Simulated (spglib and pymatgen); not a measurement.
```
CELL_PARAMETERS angstrom
      7.03450     0.00000     0.00000
      0.00000     7.02093     0.00000
     -0.00722     0.00000     7.01882
ATOMIC_POSITIONS crystal
  Mg 0.50000 0.50000 0.00000
  Mg 0.50000 0.00000 0.50000
  Mn 0.00000 0.50000 0.50000
  Mn 0.00000 0.00000 0.00000
  Te 0.89050 0.11892 0.38149
  Te 0.10950 0.88108 0.61851
  Te 0.10950 0.61892 0.11851
  Te 0.89050 0.38108 0.88149
  Te 0.62077 0.88827 0.88807
  Te 0.37923 0.11173 0.11193
  Te 0.37923 0.38827 0.61193
  Te 0.62077 0.61173 0.38807
```

Q: Give it as an XYZ file.

A: 
```xyz
12
Lattice="7.0345 0.0000 0.0000 0.0000 7.0209 0.0000 -0.0072 0.0000 7.0188" Properties=species:S:1:pos:R:3 pbc="T T T"
Mg     3.5173     3.5105     0.0000
Mg     3.5136     0.0000     3.5094
Mn    -0.0036     3.5105     3.5094
Mn     0.0000     0.0000     0.0000
Te     6.2615     0.8349     2.6776
Te     0.7658     6.1860     4.3412
Te     0.7694     4.3454     0.8318
Te     6.2579     2.6755     6.1870
Te     4.3604     6.2365     6.2332
Te     2.6669     0.7844     0.7856
Te     2.6633     2.7260     4.2950
Te     4.3640     4.2949     2.7238
```

The structure is the DFT-relaxed one (GGA, GGA+U or r2SCAN) of Materials Project entry mp-1221974. (spglib and pymatgen; tolerance 0.01 Å.)
